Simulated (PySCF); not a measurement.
Computed with PBE0-D3(BJ)/def2-TZVP // PBE0-D3(BJ)/def2-SVP (PySCF 2.14.0). All species are isolated molecules in the gas phase. One relaxed conformer stands for a flexible species; it need not be the lowest. Delta-SCF ions had no search for a lower state. Excitations are Tamm–Dancoff values on a coarser integration grid. The basis has no diffuse functions, so Rydberg states are missing or too high.

Reference species (SMILES): `C[O][Ge]([Br])([Br])[O]C` (C–O–Ge–Br torsion -179°, Br–Ge–O–C torsion 63°) (neutral, multiplicity 1).

| Item | Value |
|---|---|
| vertical ionisation energy (Delta-SCF) | 10.20 eV |
| S1 oscillator strength | 0.000 |
| S1 excitation (TDA) | 5.61 eV |
| HOMO | -8.49 eV |

Changed species: `[Br][Ge]([Br])([O]C)[Br]` (C–O–Ge–Br torsion 60°) (1 of 4 Br replaced by OCH3; the reference has 2 of 4 Br replaced by OCH3).

Problem. What does the change do to the vertical ionisation energy (Delta-SCF), S1 oscillator strength, S1 excitation (TDA) and HOMO?

Solution. the vertical ionisation energy (Delta-SCF) rises by 0.17 eV, to 10.37 eV; the S1 oscillator strength stays essentially unchanged; the S1 excitation (TDA) falls by 0.55 eV, to 5.06 eV; the HOMO falls by 0.14 eV, to -8.63 eV.
